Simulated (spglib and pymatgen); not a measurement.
Space group I4/m (No. 87); a = b = 9.1698 Å, c = 14.5235 Å, α = β = γ = 90.00°

```
atom  site  symmetry       x       y       z
----  ----  --------  ------  ------  ------
Sm      4e       4..  0.0000  0.0000  0.3359
Sm     16i         1  0.2952  0.0997  0.1758
As      8h       m..  0.1284  0.2481  0.0000
As      8h       m..  0.4093  0.2725  0.0000
Au      2a     4/m..  0.0000  0.0000  0.0000
Au      4c     2/m..  0.0000  0.5000  0.0000
O      16i         1  0.1004  0.1976  0.2541
O       4d      -4..  0.0000  0.5000  0.2500
```

Primitive lattice vectors (Å):
```
-4.5849   4.5849   7.2618
 4.5849  -4.5849   7.2618
 4.5849   4.5849  -7.2618
```

**Question.** Compute the reciprocal basis b1, b2, b3 (a_i·b_j = 2π δ_ij).

**Answer.** rows in 1/Å:
```
0.0000  0.6852  0.4326
0.6852  0.0000  0.4326
0.6852  0.6852  0.0000
```

Zone volume 0.4062 Å⁻³.

**Question.** Reduce the Γ-centred 7×7×7 Monkhorst–Pack mesh by symmetry and time reversal: how many points are left?

**Answer.** 52 of 343.

**Question.** Which high-symmetry points and path would a band plot use?

**Answer.** Several could match; the one computed here: the path of Hinuma et al. (seekpath, lattice type tI2): Γ–X, X–P, P–N, N–Γ, Γ–M, M–S, S_0–Γ, X–R, G–M.

```tsv
point	k1	k2	k3
Γ	0.0000	0.0000	0.0000
X	0.0000	0.0000	0.5000
P	0.2500	0.2500	0.2500
N	0.0000	0.5000	0.0000
M	0.5000	0.5000	-0.5000
S	0.3497	0.6503	-0.3497
S_0	-0.3497	0.3497	0.3497
R	-0.1993	0.1993	0.5000
G	0.5000	0.5000	-0.1993
```

The structure is the DFT-relaxed one (GGA, GGA+U or r2SCAN) of Materials Project entry mp-1194552. Analysis: spglib and pymatgen, 0.01 Å.
